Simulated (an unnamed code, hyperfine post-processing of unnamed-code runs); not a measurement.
# From spin density to shift: 17O in Li3VP2O8

A spin-polarised calculation (DFT, PBEsol+U, plane-wave PAW, default files (PAW set soft_2), collinear spin, scalar-relativistic; the unnamed code) with all V moments parallel (S = 1 each) puts a spin density ρ↑ − ρ↓ of 0.009512 e/Å³, counted along the moments, at one O nucleus (no V within 3.2 Å). Take g = 2, spin-only moments and Θ = 0 K (a pure Curie law); γ/2π of 17O is -5.7742 MHz/T.

**Task.** Find the contact field, the hyperfine constant and the contact shift at 298 K and 380 K, supposing that the crystal is a paramagnet with these local moments at both.

1. A spin density ρ_s carries a moment density μB ρ_s, and the contact field is B_c = (2μ₀/3) μB ρ_s. For 1 e/Å³ that is 7.769 T, so B_c = 0.0739 T.

2. With H = A S·I summed over the ions, A = γB_c/(2πS) = -5.7742 × 0.0739 / 1 = -0.427 MHz.

3. In a field B0 the paramagnet reaches only a fraction of saturation, M/M_sat = g μB (S + 1) B0 / [3 k_B (T − Θ)]. At 298 K this is 3.0054e-03 per tesla, or 2.12 % at 7.05 T.

4. The shift is that fraction of B_c over B0, so B0 drops out: δ = 0.0739 × 3.0054e-03 × 10⁶ = 222 ppm at 298 K.

5. At 380 K it scales by (298 − Θ)/(380 − Θ) = 0.784, to 174 ppm.

6. The sign says that the spin at the nucleus is parallel to the V moments. Over this level and the 2 others of the session's ladder with the same moment and an open gap (any hybrids aside), the field runs from 0.0739 to 0.105 T. Orbital and pseudocontact parts are not included.

Wall times in the study that this comes from, which may hold more runs than are used here (unnamed code, Li3VP2O8, 28 atoms), all on 4 threads of Intel Xeon Platinum 8259CL at 2.50GHz (Skylake/Cascade Lake), shared host:

| run | level | k-mesh | cutoff | runs | wall time |
| --- | --- | --- | --- | --- | --- |
| relaxation of atoms and fields at the nuclei | PBEsol+U, spin-polarised | 5×3×3 | 420 eV | 1 | 2.7 min |
| SCF and fields at the nuclei | PBEsol+U, spin-polarised | 6×3×4 | 420 eV | 3 | 68 s to 2 min each |
| SCF and fields at the nuclei | PBEsol, spin-polarised | 6×3×4 | 420 eV | 1 | 55 s |
| SCF and fields at the nuclei (altered settings) | PBEsol+U, spin-polarised | 6×3×4 | 450.3 eV | 1 | 1.7 min |

[Hosts, paths, dates, database ids (printed as entryN), source tags and the programs' standing remarks are cut or masked in the printed files.]
